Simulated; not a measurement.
A run for the program: R-CCSD(T)/aug-cc-pV(D+d)Z on CH6Si (SMILES C[SiH3]) with ghost functions, monomers drawn apart or pushed together. Files ending in .json are basis or fitting sets from the Basis Set Exchange.

Input for the program:
```yaml
crystal:
  periodic: [false, false, false]
  atoms:
    - {symbol: C, position_ang: [-0.24462733, 1.45697577, 3.75363649]}
    - {symbol: Si, position_ang: [0.02896997, -0.34776556, 4.17694684]}
    - {symbol: H, position_ang: [-0.45097679, 1.56958603, 2.68849973]}
    - {symbol: H, position_ang: [0.63795347, 2.05156536, 3.99653579]}
    - {symbol: H, position_ang: [-1.08994835, 1.86324630, 4.31202457]}
    - {symbol: H, position_ang: [-1.16575324, -1.15981326, 3.84232113]}
    - {symbol: H, position_ang: [0.30965755, -0.51032044, 5.62538675]}
    - {symbol: H, position_ang: [1.18399748, -0.89752103, 3.42415456]}
basis:
  gaussian:
    orbitals: aug-cc-pV_D+d_Z.json
    ghost_atoms:
      - {symbol: P, position_ang: [0.06673866, -0.76527591, 0.76708122]}
      - {symbol: H, position_ang: [1.47347285, -0.91807722, 0.68297513]}
      - {symbol: H, position_ang: [-0.14264101, -2.09257009, 1.21707153]}
      - {symbol: H, position_ang: [-0.14437647, -1.09368071, -0.59705184]}
magnetization: {spin_polarized: false}
correlation: {method: ccsd_t, electrons: outside_noble_gas}
scf: {lower_state_search: off}
```

The head of its log:

```
WARN dft: RAYON_NUM_THREADS=2 ignored (pool sized by the plan → 2); use --threads N
Functional definition: HF
these checks for a lower state are left out or cut short: stability, starts, cluster_reference, orbital_swaps, neighbouring_geometries, increment
integrals: 0.55 GiB planned
1515 factors; integrals over basis functions are off by at most 1.2e-3 eV
mean field: 0.46 GiB planned
mean field evaluation 1: about -8985.9199 eV, gradient 2.6e1 eV
mean field evaluation 2: about -8985.9198 eV, gradient 2.6e1 eV
mean field evaluation 4: about -8987.9260 eV, gradient 2.3e0 eV
mean field evaluation 8: about -8987.9517 eV, gradient 3.0e-4 eV
mean field -8987.95174361 eV, -330.3011343251 hartree, gradient 9.9e-7 eV, S^2 0.000000; 0 other end points of the search recorded, 0 dependent functions left out
6 core orbitals not correlated
reference -8987.95174361 eV, -330.3011343251 hartree; 7, 7 occupied and 155, 155 virtual orbitals, 1515 factors
```

**Question.** What total energy does the run end on?

**Answer.** -330.6237 hartree (reference determinant -330.3011, T1 diagnostic 0.010).
